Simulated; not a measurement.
Output of an unnamed-code run (abridged):

```
WARN dft: RAYON_NUM_THREADS=1 ignored (pool sized by the plan → 1); use --threads N
Pseudopotentials: kind: paw
Pseudopotential: Ga, paw, valence charge 13
Pseudopotential: As, paw, valence charge 15
Crystal: 2 atoms, lattice volume = 40.413 Å³
Basis set: ecut = 420 eV, 801 PW (Γ)
Bands: 18, of which v1, the nominal top of the filled ones, is band 14 counted from 1 (13 counted from 0)
Symmetry: 4 space group operations
Space group: Imm2 (ITA 44), of the structure as read, at distance tolerance 3.4e-5 Å
k-points: 125 of 729 (time reversal used)
PAW frozen core: Ga, regenerated for the run's functional, and the local potential with it
PAW frozen core: As, regenerated for the run's functional, and the local potential with it
Initial density: superposition of atomic densities (neutral atoms: chi_scale 0, normalization atom), corrected by the library's trained network
Initial wavefunctions: pseudopotential atomic-orbital guess
Eigensolver: davidson
Functional: x = slater, c = lda
SCF iter   1: F=—  HF=-8480.553940 eV  |F-HF|=—  |Δ(HF+E_count)|=         —  Δρ=5.83e-3  dr2=7.18e-3  ethr=1.77e-3  ⟨swp⟩=5.1  Hψ=9429  notcnv=0
all-band conjugate gradients solve this SCF's bands
preconditioner: auto → Kerker (q_TF=auto, 2.566 Å⁻¹)
SCF iter   2: F=—  HF=-8480.551485 eV  |F-HF|=—  |Δ(HF+E_count)|=   2.45e-3  S|Δr|=    0.00e0  Δρ=3.22e-3  dr2=2.83e-3  ethr=2.57e-5  ⟨swp⟩=2.3  Hψ=4954  notcnv=0
SCF iter   3: F=—  HF=-8480.550758 eV  |F-HF|=—  |Δ(HF+E_count)|=   7.27e-4  S|Δr|=    0.00e0  Δρ=9.22e-4  dr2=2.34e-4  ethr=1.01e-5  ⟨swp⟩=2.5  Hψ=3385  notcnv=0
SCF iter   4: F=—  HF=-8480.550600 eV  |F-HF|=—  |Δ(HF+E_count)|=   1.58e-4  S|Δr|=    0.00e0  Δρ=3.57e-4  dr2=4.08e-5  ethr=8.37e-7  ⟨swp⟩=2.8  Hψ=4326  notcnv=0
SCF iter   5: F=—  HF=-8480.550587 eV  |F-HF|=—  |Δ(HF+E_count)|=   1.30e-5  S|Δr|=    0.00e0  Δρ=1.04e-4  dr2=4.49e-6  ethr=1.46e-7  ⟨swp⟩=2.0  Hψ=3262  notcnv=0
SCF iter   6: F=—  HF=-8480.550585 eV  |F-HF|=—  |Δ(HF+E_count)|=   2.29e-6  S|Δr|=    0.00e0  Δρ=3.87e-5  dr2=3.59e-7  ethr=1.60e-8  ⟨swp⟩=2.0  Hψ=3996  notcnv=0
SCF iter   7: F=—  HF=-8480.550585 eV  |F-HF|=—  |Δ(HF+E_count)|=   1.76e-7  S|Δr|=    0.00e0  Δρ=1.58e-5  dr2=7.43e-8  ethr=3.57e-10  ⟨swp⟩=5.9  Hψ=10491  notcnv=0
SCF iter   8: F=-8480.550585 eV  HF=-8480.550585 eV  |F-HF|=2.18e-9  |Δ(HF+E_count)|=   5.90e-8  S|Δr|=    0.00e0  Δρ=4.49e-6  dr2=5.55e-9  ethr=2.65e-10  ⟨swp⟩=4.0  Hψ=7996  notcnv=0
SCF 1 converged in 8 iterations: F = -8480.550585 eV  dr2 = 5.55e-9
SCF converged after 8 iterations
Stability not checked (fill_not_monotonic)
Free energy (F): -8480.550585 eV
Harris-Foulkes:  -8480.550585 eV  (|F-HF|=2.18e-9)
Internal energy: -8480.544791 eV  (E = F + TS)
E sigma→0 (E₀):  -8480.548654 eV
Entropy (-TS):   -0.005795 eV (-2.897 meV/atom)
Fermi energy:    9.495056 eV
Step filling:    the computed levels leave a gap of 0.0258 eV = 0.1 smearing widths
--- Per-component energies (eV) ---
  E_band       = -280.256162
  E_kinetic    = 217.128505
  E_local      = -3423.934974  (includes V_loc(G=0)·N_el)
  E_nonlocal   = -240.555414
  E_hartree    = 1743.709334
  E_xc         = -147.295584
  E_vxc        = -137.384823  (∫ρ·V_xc dr)
  E_paw        = -3663.999791  (= ΣΔE_a)
  E_vpaw       = -182.924338  (= ΣTr[D̂ρ^β])
  E_aug_tail   = -0.000118  (compensation charges beyond the density's cutoff)
  E_ewald      = -2969.400458
  E_core_change = 3.803710  (= ΣΔE_core)
  E_smearing   = -0.005795  (= −TS)
  E_closure    = -0.000000  (closes the sum)
  Σ components = -8480.550585   (vs F -8480.550585, Δ=0.00e0)
--- Forces (eV/Å), atoms counted from 1 ---
  atom   1  Ga     0.00000000     0.00000000     0.00054633
  atom   2  As     0.00000000     0.00000000    -0.00054649
  max |Σ_I F_I| component: 1.67e-7 eV/Å
--- Stress (GPa, compression-positive) ---
       -8.741902       0.000000       0.000000
        0.000000      -8.634382       0.000000
        0.000000       0.000000      -6.244422
  P = ⅓ Tr σ = -7.8736 GPa (-78.736 kbar)
  The stress holds the Pulay correction. Without it, at fixed plane waves, as pw.x and ABINIT print it: P = -7.9032 GPa
--- Band table (eV; the first three rows and the last of 125) ---
  k-point 0: bands = ["-26.2107", "-26.1736", "-26.1721", "-26.1469", "-26.1437", "-5.4570", "-5.3046", "-5.2994", "-5.2549", "-5.2537", "-3.4978", "6.0216", "7.4850", "7.5100", "13.6029", "14.0828", "17.2096", "17.2772"]
  k-point 1: bands = ["-26.2107", "-26.1736", "-26.1721", "-26.1469", "-26.1436", "-5.4548", "-5.3027", "-5.3022", "-5.2552", "-5.2527", "-3.3939", "4.9944", "7.6251", "8.3208", "13.9770", "14.1348", "16.3084", "16.6999"]
  k-point 2: bands = ["-26.2107", "-26.1735", "-26.1720", "-26.1470", "-26.1432", "-5.4500", "-5.3108", "-5.2962", "-5.2568", "-5.2495", "-3.0950", "3.5033", "7.9942", "9.3396", "13.6273", "14.8105", "14.9557", "16.3649"]
  k-point 124: bands = ["-26.2106", "-26.1730", "-26.1715", "-26.1481", "-26.1410", "-5.4457", "-5.4407", "-5.2558", "-5.2464", "-5.2450", "-1.2090", "3.1412", "4.4165", "5.0833", "13.0771", "15.9322", "19.1548", "19.5166"]
```

The structure:

```
CELL_PARAMETERS angstrom
     -2.61246     2.62188     1.47501
      2.61246    -2.62188     1.47501
      2.61246     2.62188    -1.47501
ATOMIC_POSITIONS crystal
  Ga 0.64939 0.14939 0.50000
  As 0.90509 0.90509 0.00000
```

Reconstruct the input of this run.

Other spellings and defaults could give the same log, and not every line can be read from it. The input that was run (DFT, LDA (PW92), plane waves, default PAW files made with PBE):

Input for the unnamed code:
```yaml
# GaAs
crystal:
  lattice:
    - [-2.612461, 2.621878, 1.475007]
    - [2.612461, -2.621878, 1.475007]
    - [2.612461, 2.621878, -1.475007]
  atoms:
    - { symbol: Ga, position: [0.649390, 0.149390, 0.500000] }
    - { symbol: As, position: [0.905090, 0.905090, 0.000000] }
basis:
  ecutwfc: 420.0
kpoints:
  mp_grid:
    grid: [9, 9, 9]
hamiltonian:
  xc: lda
  pseudopotentials:
    kind: paw
scf:
  occupations:
    method: cold
    width: 0.272
output:
  forces: true
  eigenvalues: true
  stress: true
```

The starting cell comes from a database of computed structures (which also holds hypothetical and non-ambient phases and stackings), without a prior relaxation at this level. Its lattice was rescaled by a random factor within 2.5 % of one. With a pressure of about -8 GPa the cell is away from its equilibrium volume at this level. The unnamed code's pressure includes its estimate of the finite-basis (Pulay) stress. The run gives no clean gap (levels at the Fermi energy touch, overlap or are partly filled at this smearing), which alone does not show that the compound is a metal.

The unnamed code is an electronic-structure program.
